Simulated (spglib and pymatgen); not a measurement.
Space group F-43m (No. 216); a = b = c = 10.306 Å, α = β = γ = 90.00°

```
atom  site  symmetry       x       y       z
----  ----  --------  ------  ------  ------
In     24f      2.mm  0.0000  0.0000  0.2500
In      4c      -43m  0.2500  0.2500  0.2500
Ge      4d      -43m  0.7500  0.7500  0.7500
Ir      4a      -43m  0.0000  0.0000  0.0000
O      16e       .3m  0.6490  0.6490  0.6490
O      16e       .3m  0.3703  0.3703  0.3703
```

Q: What layers does a cut along (001) meet, and what is the surface unit cell?

A: Surface mesh 7.287 Å × 7.287 Å, angle 90.0°, area 53.11 Å². The stacking repeats (up to a lateral shift) every 5.153 Å. Layers (atoms within 0.1 Å grouped), per mesh:

```
layer  height (Å)   atoms  gap to next (Å)
-----  ----------  ------  ---------------
1            0.00      O2             0.20
2            0.20      O2             1.04
3            1.24  In3 Ge             1.04
4            2.28      O2             0.20
5            2.48      O2             1.34
6            3.82  In4 Ir             1.34
```

The structure is the DFT-relaxed one (GGA, GGA+U or r2SCAN) of Materials Project entry mp-558992. Worked out with spglib and pymatgen to 0.01 Å.
